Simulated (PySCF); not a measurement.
Gas-phase reaction: 2 TaOF₃ + N₂ + 4 F ⇌ 2 TaF₅ + 2 NO

Computed with PySCF and rigid-rotor harmonic-oscillator thermochemistry at 1 bar. † marks an energy on the PBE0/def2-TZVP geometry and frequencies. MP2 freezes the core. Open shells (unrestricted): F (multiplicity 2), NO (multiplicity 2); the rest are closed-shell singlets. Spin-orbit splitting is ignored; it lowers the true energy and changes the entropy of F, NO. Ta: scalar-relativistic def2 core potential, no spin-orbit coupling. TaOF₃: computed as isolated molecules; such fragments, hydroxides, amides, oligomers or adducts are transient or little studied in the gas. MP2 isn't extrapolated to the basis-set limit.

ωB97X-V/def2-TZVP† gives ΔH°(298 K) = -1104 kJ.

Question: What do BLYP/def2-TZVP†, MP2/def2-TZVPP†, r2SCAN/def2-TZVP† give?

Answer: BLYP/def2-TZVP†: -1109 kJ; MP2/def2-TZVPP†: -1032 kJ; r2SCAN/def2-TZVP†: -1110 kJ. For scale, ΔH°(298 K) is -1104 kJ at this level, -1086 kJ at ωB97M-V/def2-TZVP†, and runs from -1425 to -662 kJ over the 18 levels computed.
